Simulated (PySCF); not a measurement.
Gas-phase reaction: 2 CH₃ + 3 AlH → 2 AlCH₃ + AlH₃

Method: PySCF energies plus ideal-gas RRHO corrections (1 bar). † marks an energy on the PBE0/def2-TZVP geometry and frequencies; other levels use their own. MP2 and CCSD(T) freeze the core. Open shells (unrestricted): CH₃ (multiplicity 2); the rest are closed-shell singlets. AlCH₃, AlH₃: computed as isolated molecules; such fragments, hydroxides, amides, oligomers or adducts are transient or little studied in the gas. MP2 isn't extrapolated to the basis-set limit; its ΔH°(298 K) is -561.1 kJ in def2-SVP and -575.2 kJ in def2-TZVPP. CCSD(T) isn't extrapolated to the basis-set limit; its ΔH°(298 K) is -522.5 kJ in def2-SVP and -535.8 kJ in def2-TZVPP. The harmonic model lacks anharmonicity and excited electronic states, which grow with temperature; levels with a mode under 35 cm⁻¹ are left out.

ΔH° and ΔS° at 298 K: CCSD(T)/def2-TZVPP† -536 kJ, -265 J/K; HF/def2-TZVP† -385 kJ, -265 J/K; MP2/def2-TZVPP† -575 kJ, -265 J/K; PBE/def2-SVP -567 kJ, -265 J/K; PBE/def2-TZVP† -553 kJ, -265 J/K.

### Question
With the heat capacities included, give log10 K (1 bar) at 800, 1000, 1400, 1600, 2500 K from CCSD(T)/def2-TZVPP†, HF/def2-TZVP†, MP2/def2-TZVPP†, PBE/def2-SVP, PBE/def2-TZVP†.

### Answer
| T (K) | CCSD(T)/def2-TZVPP† | HF/def2-TZVP† | MP2/def2-TZVPP† | PBE/def2-SVP | PBE/def2-TZVP† |
|---|---|---|---|---|---|
| 800 | 21.0 | 11.1 | 23.5 | 23.0 | 22.1 |
| 1000 | 14.0 | 6.1 | 16.0 | 15.6 | 14.9 |
| 1400 | 6.0 | 0.4 | 7.5 | 7.2 | 6.7 |
| 1600 | 3.6 | -1.4 | 4.9 | 4.6 | 4.1 |
| 2500 | -2.5 | -5.7 | -1.7 | -1.8 | -2.2 |
